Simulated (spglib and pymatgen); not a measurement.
Space group Pnma (No. 62); a = 7.418 Å, b = 4.619 Å, c = 5.744 Å, α = β = γ = 90.00°

```csv
atom,site,symmetry,x,y,z
Pr,4c,.m.,0.1831,0.2500,0.1381
Pt,4c,.m.,0.0444,0.2500,0.6525
```

Problem. Do the factor-group analysis of the Γ-point phonons.

Solution. Point group mmm, 8 atoms in the primitive cell, 24 modes. Γ = 4Ag + 2B1g + 4B2g + 2B3g + 2Au + 4B1u + 2B2u + 4B3u. Acoustic: B1u + B2u + B3u. IR active: 3B1u + B2u + 3B3u. Raman active: 4Ag + 2B1g + 4B2g + 2B3g. Silent: 2Au. (Labels as in phonopy's character tables, standard setting.)

The structure is the DFT-relaxed one (GGA, GGA+U or r2SCAN) of Materials Project entry mp-1078557. Worked out with spglib and pymatgen to 0.01 Å.
